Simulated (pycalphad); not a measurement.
## Effect of Ti content in W-Ti

CALPHAD calculation (pycalphad, COST 507 light-alloy database (1999)), 1 atm. No gas phase is included, though pure Ti would boil below 3693 K. The database dates from 1999; later assessments differ in places, in temperatures and in the compounds included. Amounts are mole fractions of atoms. Diffusion is slow at the low end, where real alloys seldom reach equilibrium.

```csv
alloy,liquidus (K),first solid,solidus (K),phases at 1075 K
W-0.03388Ti (wt.%),3693,bcc,3687,bcc 1.00
W-0.1385Ti (wt.%),3687,bcc,3664,bcc 1.00
W-0.2095Ti (wt.%),3682,bcc,3649,bcc 1.00
W-0.2782Ti (wt.%),3678,bcc,3634,bcc 1.00
W-0.4189Ti (wt.%),3670,bcc,3604,bcc 1.00
W-0.5608Ti (wt.%),3662,bcc,3575,bcc 1.00
```
